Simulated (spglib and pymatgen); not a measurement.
KGeCl₃: monoclinic, a = 7.6305 Å, b = 7.5186 Å, c = 5.3351 Å, α = 90.00°, β = 91.29°, γ = 90.00°.

**Question.** Compute d for (-2 2 3) and (-2 1 3) and their interplanar angle.

**Answer.** d(-2 2 3) = 1.492 Å, d(-2 1 3) = 1.589 Å, angle between normals 11.2°; both lie in the zone [302].

**Question.** Compute d for (-1 3 -2) and (131) and their interplanar angle.

**Answer.** d(-1 3 -2) = 1.770 Å, d(131) = 2.169 Å, angle between normals 74.4°; both lie in the zone [9 -1 -6].

**Question.** Compute d for (-2 1 2) and (213) and their interplanar angle.

**Answer.** d(-2 1 2) = 2.119 Å, d(213) = 1.563 Å, angle between normals 58.3°; both lie in the zone [1 10 -4].

Structure: Materials Project mp-998231, relaxed with DFT. Analysis: spglib and pymatgen, 0.01 Å.
